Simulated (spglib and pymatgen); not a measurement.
Simulated powder pattern, Fe Kα, λ = 1.93735 Å (kinematic, ideal powder, no thermal factors, no anomalous dispersion; the 14 strongest lines at most, above 1 %, up to 2θ = 90°):

```tsv
2θ (°)	I/Imax (%)
43.95	45
44.19	33
44.52	92
46.28	38
47.21	40
47.37	100
47.59	43
47.69	52
49.02	34
49.40	57
49.52	57
50.77	68
50.94	73
55.21	47
```

Problem. Pick the candidate that matches the pattern.
A. Ta6S, C2/c (No. 15), a = 14.2135 Å, b = 5.2818 Å, c = 14.8401 Å, α = γ = 90.00°, β = 118.07°
B. Ta2Be17, R-3m, hexagonal axes (No. 166), a = b = 7.3549 Å, c = 10.7015 Å, α = β = 90.00°, γ = 120.00°
C. Ta5Si3, I4/mcm (No. 140), a = b = 9.9648 Å, c = 5.0981 Å, α = β = γ = 90.00°
D. PbS, R3m, hexagonal axes (No. 160), a = b = 4.2253 Å, c = 10.3558 Å, α = β = 90.00°, γ = 120.00°

Solution. A, Ta6S, C2/c (No. 15), a = 14.2135 Å, b = 5.2818 Å, c = 14.8401 Å, α = γ = 90.00°, β = 118.07°

Other candidates: Ta5Si3, DFT-relaxed, Materials Project mp-570287; Ta2Be17, DFT-relaxed, Materials Project mp-1189402; PbS, DFT-relaxed, Materials Project mp-1057015.

Coordinates from mp-27467 of the Materials Project (computed, not measured). By spglib and pymatgen, symprec 0.01 Å.
